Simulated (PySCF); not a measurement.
Gas-phase reaction: (CH3)3Si + CH4 = (CH3)2SiH2 + C2H5

Method: PySCF energies (xtb for GFN2) plus ideal-gas RRHO corrections (1 bar). † marks an energy on the PBE0/def2-TZVP geometry and frequencies; other levels use their own. Open shells (unrestricted): (CH3)3Si (multiplicity 2), C2H5 (multiplicity 2); the rest are closed-shell singlets. GFN2 has no spin-polarisation term. (CH3)3Si: computed as isolated molecules; such fragments, hydroxides, amides, oligomers or adducts are transient or little studied in the gas.

r2SCAN/def2-TZVP† gives ΔH°(298 K) = 77 kJ.

What do ωB97X-V/def2-TZVP†, HF/def2-TZVP†, GFN2-xTB give?

ωB97X-V/def2-TZVP†: 72 kJ; HF/def2-TZVP†: 42 kJ; GFN2-xTB: 41 kJ. For scale, ΔH°(298 K) is 77 kJ at this level, 74 kJ at ωB97M-V/def2-TZVP†, and runs from 41 to 97 kJ over the 19 levels computed.
